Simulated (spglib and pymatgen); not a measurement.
Total pair distribution g(r) of the ideal crystal, all pairs weighted alike, broadened by a Gaussian of σ = 0.08 Å:

```
r (Å) | g(r)
      1.7 |  0.00
      1.8 |  0.01
      1.9 | ## 0.20
      2.0 | ############## 1.60
      2.1 | ############################ 3.29
      2.2 | ############################## 3.48
      2.3 | ##################### 2.47
      2.4 | ##### 0.53
      2.5 |  0.03
      2.6 |  0.04
      2.7 | #### 0.47
      2.8 | ########## 1.21
      2.9 | ###### 0.71
      3.0 | #### 0.42
      3.1 | ###### 0.71
      3.2 | ############### 1.75
      3.3 | ##################### 2.44
      3.4 | ####### 0.84
      3.5 | ### 0.36
      3.6 | ### 0.33
      3.7 | ## 0.29
      3.8 | ############# 1.51
      3.9 | ######################### 2.95
      4.0 | ################ 1.85
      4.1 | ### 0.39
      4.2 | ## 0.19
      4.3 | #### 0.52
      4.4 | #### 0.47
      4.5 | ###### 0.73
      4.6 | ############# 1.51
      4.7 | ########## 1.13
      4.8 | #### 0.47
      4.9 | ##### 0.64
      5.0 | ########### 1.24
      5.1 | ################# 1.95
      5.2 | ########### 1.25
      5.3 | #### 0.51
      5.4 | ######## 0.94
      5.5 | ######## 0.97
      5.6 | ########## 1.19
      5.7 | ########### 1.23
      5.8 | ###### 0.66
      5.9 | ###### 0.72
      6.0 | ########## 1.10
```

**Question.** To which candidate does the pair distribution belong?
(A) Li5NCl2, R-3m, hexagonal axes (No. 166), a = b = 3.6154 Å, c = 28.4521 Å, α = β = 90.00°, γ = 120.00°
(B) Li2ZrO3, C2/c (No. 15), a = 5.3493 Å, b = 9.0287 Å, c = 5.3850 Å, α = γ = 90.00°, β = 111.78°
(C) Li2ZrN2, P-3m1 (No. 164), a = b = 3.2783 Å, c = 5.4338 Å, α = β = 90.00°, γ = 120.00°

**Answer.** C, Li2ZrN2, P-3m1 (No. 164), a = b = 3.2783 Å, c = 5.4338 Å, α = β = 90.00°, γ = 120.00°

Other candidates: Li5NCl2, DFT-relaxed, Materials Project mp-29151; Li2ZrO3, DFT-relaxed, Materials Project mp-4156.

Coordinates from mp-3216 of the Materials Project (computed, not measured). (spglib and pymatgen; tolerance 0.01 Å.)
